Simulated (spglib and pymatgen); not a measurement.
```cif
data_Ag4Cu4Ge4Se12
_chemical_formula_sum 'Cu4 Ag4 Ge4 Se12'
_space_group_name_H-M_alt 'Cc'
_space_group_IT_number 9
_space_group_name_Hall 'C -2yc'
_cell_length_a 7.10894
_cell_length_b 12.18869
_cell_length_c 7.18096
_cell_angle_alpha 90.000
_cell_angle_beta 111.695
_cell_angle_gamma 90.000
loop_
_atom_site_label
_atom_site_type_symbol
_atom_site_symmetry_multiplicity
_atom_site_Wyckoff_symbol
_atom_site_fract_x
_atom_site_fract_y
_atom_site_fract_z
_atom_site_occupancy
Cu1 Cu 4 a 0.39108 0.58288 0.14919 1
Ag1 Ag 4 a 0.39114 0.25494 0.13676 1
Ge1 Ge 4 a 0.37398 0.08354 0.61863 1
Se1 Se 4 a 0.49206 0.74936 0.03137 1
Se2 Se 4 a 0.01183 0.06751 0.50700 1
Se3 Se 4 a 0.02131 0.57536 0.00006 1
```

Problem. Which lines does a powder of this crystal give with neutron radiation (λ = 1.5401 Å)?

Solution. Simulated powder pattern, neutron, λ = 1.5401 Å (kinematic, ideal powder, no thermal factors, coherent scattering alone; the 30 strongest lines at most, above 1 %, up to 2θ = 90°):

| 2θ (°) | I/Imax (%) | hkl |
|---|---|---|
| 26.59 | 100 | (-1 3 1) |
| 26.69 | 54 | (002) |
| 26.97 | 52 | (200) |
| 43.87 | 77 | (-1 3 3) |
| 44.23 | 78 | (-3 3 1) |
| 44.55 | 38 | (060) |
| 45.16 | 39 | (202) |
| 51.48 | 30 | (-3 3 3) |
| 51.85 | 13 | (-4 0 2) |
| 52.69 | 29 | (062) |
| 52.85 | 29 | (260) |
| 53.02 | 27 | (133) |
| 53.33 | 29 | (331) |
| 62.79 | 19 | (-4 0 4) |
| 65.31 | 40 | (262) |
| 70.32 | 14 | (-2 6 4) |
| 70.46 | 18 | (-1 3 5) |
| 70.71 | 15 | (-4 6 2) |
| 71.25 | 18 | (-5 3 1) |
| 71.37 | 16 | (-1 9 1) |
| 80.15 | 13 | (-2 0 6) |
| 80.22 | 25 | (-4 6 4) |
| 81.16 | 14 | (-6 0 2) |
| 81.60 | 26 | (-1 9 3) |
| 81.85 | 27 | (-3 9 1) |
| 82.21 | 28 | (135) |
| 82.96 | 30 | (531) |
| 87.25 | 13 | (-3 9 3) |
| 88.94 | 14 | (264)+(334) |
| 89.31 | 13 | (462)+(-6 4 3) |

Structure: Materials Project mp-1213114, relaxed with DFT. Worked out with spglib and pymatgen to 0.01 Å.
